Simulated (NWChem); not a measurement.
Isomers of C2H7FSi, each optimised at PBE0/def2-SVP with NWChem, gas phase unless a solvent is named. Flexible species stand in one conformer each, which need not be the lowest.  Relative energies count from the lowest isomer at each level and are electronic, without zero-point energy, on those geometries.

A: C([SiH2]F)C
B: C[SiH](C)F
C: C[SiH2]CF
D: [C@@H]([SiH3])(F)C

```tsv
quantity	A	B	C	D
relative energy, PBE0/def2-SVP (kcal/mol)	13.7	0.0	55.6	61.3
relative energy, r2SCAN/def2-TZVP (kcal/mol)	16.2	0.0	61.9	69.3
dipole (D), PBE0/def2-SVP	1.83	1.94	1.37	1.63
```
